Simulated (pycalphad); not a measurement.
Freezing of Al-Sn-Zn alloys with rising Zn

CALPHAD calculation (pycalphad, COST 507 light-alloy database (1999)), 1 atm. The database dates from 1999; later assessments differ in places, in temperatures and in the compounds included. Amounts are mole fractions of atoms.

Scheil-Gulliver runs (no diffusion in the solid, steps of 2 K) beside full equilibrium.

```
alloy                      liquidus (K)  Scheil, half solid (K)  Scheil, 80 % solid (K)  Scheil, invariant end (K)  liquid left at that end  equilibrium solidus (K)
-------------------------  ------------  ----------------------  ----------------------  -------------------------  -----------------------  -----------------------
Al-35.19Sn-1.154Zn (wt.%)             ?                       ?                       ?                        471                        ?                        ?
Al-34.96Sn-2.292Zn (wt.%)           881                     862                     815                        471                     0.05                      492
Al-34.73Sn-3.397Zn (wt.%)           879                     859                     806                        471                     0.08                      488
Al-34.5Sn-4.506Zn (wt.%)            877                     856                     796                        471                     0.11                      484
Al-34.05Sn-6.662Zn (wt.%)           874                     850                     776                        471                     0.13                      476
```

**Question.** Complete the blanks.

**Answer.** 
- Al-35.19Sn-1.154Zn (wt.%), liquidus (K): 883
- Al-35.19Sn-1.154Zn (wt.%), Scheil, half solid (K): 865
- Al-35.19Sn-1.154Zn (wt.%), Scheil, 80 % solid (K): 825
- Al-35.19Sn-1.154Zn (wt.%), liquid left at that end: 0.02
- Al-35.19Sn-1.154Zn (wt.%), equilibrium solidus (K): 497
